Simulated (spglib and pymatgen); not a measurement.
Consider the following.

```yaml
crystal:
  lattice:
    - [5.29368, -3.06214, 0.00000]
    - [5.29368, 3.06214, 0.00000]
    - [-3.55592, 0.00000, 5.09640]
  atoms:
    - { symbol: Ba, position: [0.24736, 0.24736, 0.23907] }
    - { symbol: Ba, position: [0.75264, 0.75264, 0.76093] }
    - { symbol: Sr, position: [0.00000, 0.00000, 0.50000] }
    - { symbol: W, position: [0.50000, 0.50000, 0.00000] }
    - { symbol: O, position: [0.68468, 0.23242, 0.17683] }
    - { symbol: O, position: [0.31532, 0.76758, 0.82317] }
    - { symbol: O, position: [0.76758, 0.31532, 0.82317] }
    - { symbol: O, position: [0.23242, 0.68468, 0.17683] }
    - { symbol: O, position: [0.71914, 0.71914, 0.29322] }
    - { symbol: O, position: [0.28086, 0.28086, 0.70678] }
```

Q: Find the space group, the conventional cell and the occupied Wyckoff positions.

A: Monoclinic, point group 2/m, Pearson symbol mS20; the primitive cell holds 10 atoms. Sites, in one of the equivalent choices of origin:

Space group C2/m (No. 12); a = 10.587 Å, b = 6.124 Å, c = 6.214 Å, α = γ = 90.00°, β = 124.90°

```json
[
 {"atom": "Ba", "site": "4i", "symmetry": "m", "x": "0.2474", "y": "0.0000", "z": "0.2391"},
 {"atom": "Sr", "site": "2c", "symmetry": "2/m", "x": "0.5000", "y": "0.5000", "z": "0.5000"},
 {"atom": "W", "site": "2b", "symmetry": "2/m", "x": "0.0000", "y": "0.5000", "z": "0.0000"},
 {"atom": "O", "site": "8j", "symmetry": "1", "x": "0.4586", "y": "0.2261", "z": "0.1768"},
 {"atom": "O", "site": "4i", "symmetry": "m", "x": "0.2809", "y": "0.0000", "z": "0.7068"}
]
```

The structure is the DFT-relaxed one (GGA, GGA+U or r2SCAN) of Materials Project entry mp-18764. By spglib and pymatgen, symprec 0.01 Å.
